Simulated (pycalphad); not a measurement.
## Phase fractions of Mg-0.69Li-2.33Cu (at.%)

All values are pycalphad results on the COST 507 light-alloy database (1999) (1 atm), not direct measurements. The database dates from 1999; later assessments differ in places, in temperatures and in the compounds included. Not assessed as a whole: an extrapolation from subsystems, which can miss ternary compounds. Phase fractions are per mole of atoms. Diffusion is slow at the low end, where real alloys seldom reach equilibrium.

```csv
T (°C),LIQUID,HCP_A3,CUMG2
637,1.000,-,-
597,0.396,0.604,-
557,0.231,0.769,-
517,0.168,0.832,-
477,-,0.931,0.069
437,-,0.931,0.069
397,-,0.931,0.069
357,-,0.930,0.070
317,-,0.930,0.070
277,-,0.930,0.070
237,-,0.930,0.070
197,-,0.930,0.070
157,-,0.930,0.070
117,-,0.930,0.070
77,-,0.930,0.070
```

Database names, with the compositions (at.%) that they take in these runs: CUMG2: Mg 67 Cu 33. HCP_A3 is hcp.
